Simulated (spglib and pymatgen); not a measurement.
V5Si3: one structure

A powder of V5Si3 is hexagonal.

Simulated powder pattern, Mo Kα, λ = 0.71073 Å (kinematic, ideal powder, no thermal factors, no anomalous dispersion; the 18 strongest lines at most, above 1 %, up to 2θ = 45°):

```tsv
2θ (°)	I/Imax (%)
13.25	12
14.28	7.6
17.01	12
17.56	40
18.27	23
19.53	100
19.93	46
20.56	76
28.79	19
30.39	12
30.66	11
31.25	22
31.82	16
34.41	7.8
35.55	6.9
35.97	6.8
37.83	12
40.09	8.8
```

Problem. What lattice and cell parameters give these lines?

Solution. Centring P, a = b = 7.112 Å, c = 4.805 Å, α = β = 90.00°, γ = 120.00°. Lines: 13.25° (2 0 -2 0), 14.28° (1 1 -2 1), 17.01° (0002), 17.56° (2 1 -3 0), 18.27° (1 0 -1 2), 19.53° (2 1 -3 1), 19.93° (3 0 -3 0), 20.56° (1 1 -2 2), 28.79° (2 2 -4 2), 30.39° (3 2 -5 1), 30.66° (4 1 -5 0), 31.25° (2 1 -3 3), 31.82° (4 0 -4 2), 34.41° (0004), 35.55° (4 2 -6 0), 35.97° (3 3 -6 1), 37.83° (5 0 -5 2), 40.09° (3 0 -3 4). The structure behind the pattern has space group P6₃/mcm (No. 193); the lines alone need not fix it.

The structure is the DFT-relaxed one (GGA, GGA+U or r2SCAN) of Materials Project entry mp-570483. (spglib and pymatgen; tolerance 0.01 Å.)
